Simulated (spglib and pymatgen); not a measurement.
# Zr₂Ni₂Sn in P4₂/mnm

Space group P4₂/mnm (No. 136); a = 7.1113 Å, b = 7.1113 Å, c = 6.8540 Å, α = 90.00°, β = 90.00°, γ = 90.00°

```tsv
atom	site	symmetry	x	y	z
Zr	4f	m.2m	0.1833	0.1833	0.0000
Zr	4g	m.2m	0.8450	0.8450	0.5000
Ni	8j	..m	0.3746	0.3746	0.2848
Sn	4d	-4..	0.0000	0.5000	0.2500
```

Problem. Decompose the zone-centre vibrations into irreducible representations and say which are IR or Raman active.

Solution. Point group 4/mmm, 20 atoms in the primitive cell, 60 modes. Γ = 4A1g + 3A2g + 4B1g + 5B2g + 7Eg + 2A1u + 5A2u + 4B1u + B2u + 9Eu. Acoustic: A2u + Eu. IR active: 4A2u + 8Eu. Raman active: 4A1g + 4B1g + 5B2g + 7Eg. Silent: 3A2g + 2A1u + 4B1u + B2u. (Labels as in phonopy's character tables, standard setting.)

Structure: Materials Project mp-510040, relaxed with DFT. Worked out with spglib and pymatgen to 0.01 Å.
